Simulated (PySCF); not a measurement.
Gas-phase reaction: CS + 2 CH₄ ⇌ CH₃SH + 2 CH₂

Energies from PySCF, thermal terms from the rigid-rotor harmonic-oscillator model, ideal gas at 1 bar. † marks an energy on the PBE0/def2-TZVP geometry and frequencies; other levels use their own. MP2 and CCSD(T) freeze the core. 6-31G* has spherical d functions here. Open shells (unrestricted): CH₂ (multiplicity 3); the rest are closed-shell singlets. B3LYP is the form with VWN-RPA correlation. MP2 isn't extrapolated to the basis-set limit; its ΔH°(298 K) is 613.2 kJ in def2-SVP and 625.3 kJ in def2-TZVPP. CCSD(T) isn't extrapolated to the basis-set limit; its ΔH°(298 K) is 610.6 kJ in def2-SVP and 615.0 kJ in def2-TZVPP. The harmonic model lacks anharmonicity and excited electronic states, which grow with temperature; levels with a mode under 35 cm⁻¹ are left out. Internal rotation in CH₃SH is treated as a harmonic vibration of one conformer, which makes the entropy rough. Warning, large T1 diagnostic: CS (CCSD(T)/def2-SVP†).

ΔH° and ΔS° at 298 K: B3LYP/6-31G* 621 kJ, 61 J/K; CCSD(T)/def2-SVP† 611 kJ, 61 J/K; MP2/def2-SVP† 613 kJ, 61 J/K; PBE/def2-TZVP† 612 kJ, 61 J/K; PBE0/def2-SVP† 571 kJ, 61 J/K; ωB97M-V/def2-TZVP† 620 kJ, 61 J/K.

Question: With the heat capacities included, give log10 K (1 bar) at 600, 800, 1400, 1600, 1800 K from B3LYP/6-31G*, CCSD(T)/def2-SVP†, MP2/def2-SVP†, PBE/def2-TZVP†, PBE0/def2-SVP†, ωB97M-V/def2-TZVP†.

Answer: 
| T (K) | B3LYP/6-31G* | CCSD(T)/def2-SVP† | MP2/def2-SVP† | PBE/def2-TZVP† | PBE0/def2-SVP† | ωB97M-V/def2-TZVP† |
|---|---|---|---|---|---|---|
| 600 | -50.6 | -49.8 | -50.0 | -49.9 | -46.3 | -50.6 |
| 800 | -36.9 | -36.3 | -36.5 | -36.4 | -33.7 | -36.9 |
| 1400 | -19.3 | -18.9 | -19.0 | -19.0 | -17.5 | -19.3 |
| 1600 | -16.3 | -16.0 | -16.1 | -16.1 | -14.7 | -16.3 |
| 1800 | -14.0 | -13.8 | -13.8 | -13.8 | -12.6 | -14.0 |
